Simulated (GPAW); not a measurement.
# 1 ML Fe on Cu(001), 3 substrate layers: which magnetic order is lowest

Does 1 ML Fe on Cu(001), 3 substrate layers prefer parallel or opposed moments, or none?

Main program and level: GPAW 26.7.0; LDA; plane waves with GPAW's PAW setups, scalar-relativistic.

Most raw output is cut from this account.

### Step 1. The structure

The cell holds 4 atoms: 3 Cu and 1 Fe. Its edges and angles: a = 2.556 Å, b = 2.556 Å, c = 19.397 Å, α = 90.0°, β = 90.0°, γ = 90.0°. pseudomorphic film on the substrate's lattice, hard-sphere layer spacings, unrelaxed, 14 A of vacuum. Vacuum lies along c.

### Step 2. Start 1: ferro +

The parallel start comes first: it fits the smallest cell, keeps the most symmetry and shows whether parallel moments form.

Input file order1.py:

```python
import json
import numpy as np
from ase import Atoms
from ase.parallel import paropen, parprint
from gpaw import GPAW

atoms = Atoms(['Cu', 'Cu', 'Cu', 'Fe'],
    cell=[[2.556191, 0.0, 0.0],
         [0.0, 2.556191, 0.0],
         [0.0, 0.0, 19.396817]],
    scaled_positions=[[0.0, 0.0, 0.360884],
         [0.5, 0.5, 0.454069],
         [0.0, 0.0, 0.547255],
         [0.5, 0.5, 0.639116]],
    pbc=True,
    magmoms=[0.0, 0.0, 0.0, 2.8])
atoms.calc = GPAW(mode={'name': 'pw', 'ecut': 550},
    xc='LDA',
    kpts={'size': (10, 10, 1), 'gamma': True},
    occupations={'name': 'fermi-dirac', 'width': 0.05},
    convergence={'density': 1e-05, 'energy': 1e-05},
    maxiter=200,
    symmetry={'tolerance': 1e-4},
    txt='order1.txt')
e = atoms.get_potential_energy(force_consistent=True)
res = {'free_energy': e, 'energy_sigma0': atoms.get_potential_energy(), 'fermi_energy': atoms.calc.get_fermi_level()}
res['moments'] = atoms.get_magnetic_moments().tolist()
res['total'] = atoms.get_magnetic_moment()
parprint('site moments (muB):', np.round(res['moments'], 3))
parprint(f"total moment: {res['total']:.3f} muB")
parprint(f'free energy: {e:.6f} eV')
atoms.calc.write('order1.gpw')
with paropen('results.json', 'w') as f:
    json.dump(res, f)
```

Launch:

```bash
> OMP_NUM_THREADS=1 mpirun -n 4 gpaw python order1.py > order1.log
```

Elapsed: 28 s, on 4 MPI ranks of Intel Xeon 6975P-C (Granite Rapids), shared host; peak memory 0.92 GiB.

Spin moment in the augmentation sphere by atom:

| atom | spin moment in the augmentation sphere (μB) |
| --- | --- |
| Cu1 | 0.00 |
| Cu2 | -0.02 |
| Cu3 | 0.05 |
| Fe4 | 2.65 |

Numbers from this step:

```yaml
magnetization: 2.758 μB
final_state: ferromagnetic
```

After 25 cycles the largest moment stands at 2.65 μB.

### Step 3. Run 2 (antiferro q=(0,1/2,0) +-)

Another pattern of signs weighs the neighbour shells otherwise.

This order needs a doubled cell of 8 atoms. Its mesh is chosen so that both cells sample the same points.

Input file order2.py:

```python
import json
import numpy as np
from ase import Atoms
from ase.parallel import paropen, parprint
from gpaw import GPAW

atoms = Atoms(['Cu', 'Cu', 'Cu', 'Cu', 'Cu', 'Cu', 'Fe', 'Fe'],
    cell=[[2.556191, 0.0, 0.0],
         [0.0, 5.112382, 0.0],
         [0.0, 0.0, 19.396817]],
    scaled_positions=[[0.0, 0.0, 0.360884],
         [0.0, 0.5, 0.360884],
         [0.5, 0.25, 0.454069],
         [0.5, 0.75, 0.454069],
         [0.0, 0.0, 0.547255],
         [0.0, 0.5, 0.547255],
         [0.5, 0.25, 0.639116],
         [0.5, 0.75, 0.639116]],
    pbc=True,
    magmoms=[0.0, 0.0, 0.0, 0.0, 0.0, 0.0, 2.8, -2.8])
atoms.calc = GPAW(mode={'name': 'pw', 'ecut': 550},
    xc='LDA',
    kpts={'size': (10, 5, 1), 'gamma': True},
    occupations={'name': 'fermi-dirac', 'width': 0.05},
    convergence={'density': 1e-05, 'energy': 1e-05},
    maxiter=200,
    symmetry={'tolerance': 1e-4},
    txt='order2.txt')
e = atoms.get_potential_energy(force_consistent=True)
res = {'free_energy': e, 'energy_sigma0': atoms.get_potential_energy(), 'fermi_energy': atoms.calc.get_fermi_level()}
res['moments'] = atoms.get_magnetic_moments().tolist()
res['total'] = atoms.get_magnetic_moment()
parprint('site moments (muB):', np.round(res['moments'], 3))
parprint(f"total moment: {res['total']:.3f} muB")
parprint(f'free energy: {e:.6f} eV')
atoms.calc.write('order2.gpw')
with paropen('results.json', 'w') as f:
    json.dump(res, f)
```

Launch:

```bash
> OMP_NUM_THREADS=1 mpirun -n 4 gpaw python order2.py > order2.log
```

Elapsed: 100 s, on 4 MPI ranks; peak memory 1.4 GiB.

Spin moment in the augmentation sphere by atom:

| atom | spin moment in the augmentation sphere (μB) |
| --- | --- |
| Cu1 | 0.00 |
| Cu2 | 0.00 |
| Cu3 | 0.00 |
| Cu4 | 0.00 |
| Cu5 | 0.00 |
| Cu6 | 0.00 |
| Fe7 | 2.54 |
| Fe8 | -2.54 |

This step gave:

| Property | Result |
| --- | --- |
| magnetization | 0 μB |
| final state | antiferromagnetic |

It lies 172 meV a seeded atom over the first start, and its largest moment is 2.54 μB against 2.65 μB.

### Step 4. Start 3: antiferro q=(1/2,1/2,0) +-

An opposed order shows whether the pairs that it reverses prefer unlike signs.

The cell is doubled to 8 atoms to hold this order. Its mesh is chosen so that both cells sample the same points.

Input file order3.py:

```python
import json
import numpy as np
from ase import Atoms
from ase.parallel import paropen, parprint
from gpaw import GPAW

atoms = Atoms(['Cu', 'Cu', 'Cu', 'Cu', 'Cu', 'Cu', 'Fe', 'Fe'],
    cell=[[5.112382, 0.0, 0.0],
         [2.556191, 2.556191, 0.0],
         [0.0, 0.0, 19.396817]],
    scaled_positions=[[0.0, 0.0, 0.360884],
         [0.5, 0.0, 0.360884],
         [0.0, 0.5, 0.454069],
         [0.5, 0.5, 0.454069],
         [0.0, 0.0, 0.547255],
         [0.5, 0.0, 0.547255],
         [0.0, 0.5, 0.639116],
         [0.5, 0.5, 0.639116]],
    pbc=True,
    magmoms=[0.0, 0.0, 0.0, 0.0, 0.0, 0.0, 2.8, -2.8])
atoms.calc = GPAW(mode={'name': 'pw', 'ecut': 550},
    xc='LDA',
    kpts={'size': (5, 10, 1), 'gamma': True},
    occupations={'name': 'fermi-dirac', 'width': 0.05},
    convergence={'density': 1e-05, 'energy': 1e-05},
    maxiter=200,
    symmetry={'tolerance': 1e-4},
    txt='order3.txt')
e = atoms.get_potential_energy(force_consistent=True)
res = {'free_energy': e, 'energy_sigma0': atoms.get_potential_energy(), 'fermi_energy': atoms.calc.get_fermi_level()}
res['moments'] = atoms.get_magnetic_moments().tolist()
res['total'] = atoms.get_magnetic_moment()
parprint('site moments (muB):', np.round(res['moments'], 3))
parprint(f"total moment: {res['total']:.3f} muB")
parprint(f'free energy: {e:.6f} eV')
atoms.calc.write('order3.gpw')
with paropen('results.json', 'w') as f:
    json.dump(res, f)
```

Launch:

```bash
> OMP_NUM_THREADS=1 mpirun -n 4 gpaw python order3.py > order3.log
```

Run time: 2.5 min. Hardware: 4 MPI ranks; peak memory 1.6 GiB; 10 min of CPU time.

Spin moment in the augmentation sphere by atom:

| atom | spin moment in the augmentation sphere (μB) |
| --- | --- |
| Cu1 | 0.00 |
| Cu2 | 0.00 |
| Cu3 | 0.01 |
| Cu4 | -0.01 |
| Cu5 | 0.00 |
| Cu6 | 0.00 |
| Fe7 | 2.45 |
| Fe8 | -2.45 |

This step gave:

```yaml
magnetization: 0 μB
final_state: antiferromagnetic
```

It lies 289 meV a seeded atom over the first start, and its largest moment is 2.45 μB against 2.65 μB.

### Step 5. Order 4, typed as no spin polarisation

This run holds no moments, which gives a state to set the others against.

Input file nospin.py:

```python
import json
import numpy as np
from ase import Atoms
from ase.parallel import paropen, parprint
from gpaw import GPAW

atoms = Atoms(['Cu', 'Cu', 'Cu', 'Fe'],
    cell=[[2.556191, 0.0, 0.0],
         [0.0, 2.556191, 0.0],
         [0.0, 0.0, 19.396817]],
    scaled_positions=[[0.0, 0.0, 0.360884],
         [0.5, 0.5, 0.454069],
         [0.0, 0.0, 0.547255],
         [0.5, 0.5, 0.639116]],
    pbc=True)
atoms.calc = GPAW(mode={'name': 'pw', 'ecut': 550},
    xc='LDA',
    kpts={'size': (10, 10, 1), 'gamma': True},
    occupations={'name': 'fermi-dirac', 'width': 0.05},
    convergence={'density': 1e-05, 'energy': 1e-05},
    maxiter=200,
    symmetry={'tolerance': 1e-4},
    txt='nospin.txt')
e = atoms.get_potential_energy(force_consistent=True)
res = {'free_energy': e, 'energy_sigma0': atoms.get_potential_energy(), 'fermi_energy': atoms.calc.get_fermi_level()}
parprint(f'free energy: {e:.6f} eV')
atoms.calc.write('nospin.gpw')
with paropen('results.json', 'w') as f:
    json.dump(res, f)
```

Launch:

```bash
> OMP_NUM_THREADS=1 mpirun -n 4 gpaw python nospin.py > nospin.log
```

Wall time 12 s (4 MPI ranks); peak memory 0.83 GiB.

This step gave:

| Item | Value |
| --- | --- |
| final state | non-magnetic (no spin polarisation) |

It lies 636 meV a seeded atom over the first start.

### Step 6. The states side by side

These are free energies at a smearing of 0.05 eV, so its entropy term is in the differences. They are divided by the number of seeded atoms, so that cells of unlike size compare. Wavevectors q in the names are fractions of the reciprocal vectors of the first run's cell.

Orders:

| start | final state | typed order kept | energy over the lowest (meV a seeded atom) | largest site moment (μB) | net moment (μB a primitive cell) | mesh matched | CPU time (s) |
| --- | --- | --- | --- | --- | --- | --- | --- |
| ferro + | ferromagnetic | yes | 0 | 2.649 | 2.758 | yes | 109 |
| antiferro q=(0,1/2,0) +- | antiferromagnetic | yes | 171.9 | 2.537 | 0 | yes | 396.9 |
| antiferro q=(1/2,1/2,0) +- | antiferromagnetic | yes | 288.6 | 2.454 | 0 | yes | 604.9 |
| no spin polarisation | non-magnetic | - | 636.1 | 0 | 0 | yes | 48.73 |

### Step 7. Results

| Item | Value |
| --- | --- |
| lowest state found | ferromagnetic (typed ferro +) |
| largest site moment | 2.65 μB |
| next state | antiferromagnetic, 172 meV a seeded atom higher |
| energy gained by spin polarisation | 636 meV a seeded atom |

**Reading.** The lowest state found is ferromagnetic, reached from the start ferro +, with moments up to 2.65 μB. The next state costs 172 meV a seeded atom. This is the lowest of 4 finished starts, no proof of the ground state.

[Logs and program files are shortened in this print: banners, set-up blocks, solver, clock and traceback lines can be left out without a mark of their own.]

[Logs are printed without paths, hosts, clocks, repeated set-up lines and the standing remarks that a program may print on its own settings, such as how far it seeks lower states.]

[Hosts, paths, dates, database ids (printed as entryN), source tags and the programs' standing remarks are cut or masked in the printed files.]

[Where a cell is said to come from a database of computed structures, the database is the Materials Project.]
